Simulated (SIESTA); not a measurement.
SIESTA 5.4.2, DFT, PBE, numerical atomic orbitals DZP, PseudoDojo PBE standard norm-conserving (rewritten from UPF to PSML): CsPbBr3, long cell, atoms displaced (from the phase in space group 221, mp-600089) (Br9Cs3Pb3), 15 atoms. Basis and mesh were picked for this test and aren't claimed converged.

cell: 5.95, 5.95, 17.85 Å; 90, 90, 90°
distance to the nearest atom: 2.93 to 4.17 Å
task: scf
k mesh: 4×4×1
PAO.BasisSize: DZP
PAO.EnergyShift: 0.01 Ry
MeshCutoff: 300 Ry
ElectronicTemperature: 300 K
MaxSCFIterations: 200
SCF.DM.Tolerance: 0.0001
Diag.ParallelOverK: true
SolutionMethod: diagon (default)
Diag.Algorithm: Divide-and-Conquer (default)
SCF.H.Tolerance: 0.001 eV (default)
k-points: 11
basis orbitals: 198
electrons: 132
real-space mesh: 64×64×192

Settings of this run: SCF.Mixer.Method = Pulay, SCF.Mixer.Weight = 0.02, SCF.Mixer.History = 6, SCF.Mixer.Variant = stable, SCF.Mix.First = true, SCF.Mix = Hamiltonian; 2 ranks.

```tsv
iteration	FreeEng (eV)	dDmax	dHmax (eV)
1	-11474.378357	0.765372	4.951276
2	-11474.514358	0.003649	4.781388
3	-11476.252200	0.089706	0.756036
4	-11476.169157	0.010952	1.264667
5	-11476.315227	0.025337	0.419329
6	-11476.326161	0.010363	0.181091
7	-11476.328580	0.004751	0.048383
8	-11476.329030	0.000894	0.019325
9	-11476.329090	0.000775	0.012904
10	-11476.329122	0.000639	0.007398
11	-11476.329123	0.000113	0.003596
12	-11476.329123	0.000016	0.003465
13	-11476.329124	0.000025	0.003130
14	-11476.329124	0.000029	0.002690
15	-11476.329124	0.000063	0.002223
16	-11476.329125	0.000063	0.002487
17	-11476.329125	0.000038	0.002582
18	-11476.329125	0.000079	0.001507
19	-11476.329125	0.000012	0.001446
20	-11476.329125	0.000009	0.001306
21	-11476.329125	0.000046	0.000787
```

It converged after 21 SCF iterations.

### Question
The cycle is slow. Which setting should be changed?

### Answer
Several could match; the one computed here: SCF.Mixer.Weight = 0.25 (9 SCF iterations) or SCF.Mixer.Weight = 0.8 (9 SCF iterations) or SCF.Mixer.Weight = 0.35 (9 SCF iterations) or SCF.Mixer.Weight = 0.15 (11 SCF iterations), all else kept. The other changes of this size gave: SCF.Mixer.Weight = 0.05 (13); SCF.Mixer.Weight = 0.01 (16). The first change moves the result by: energy equal as printed, forces (largest component) 0.15 meV/Å, pressure under 0.001 GPa. Counts are of single runs.
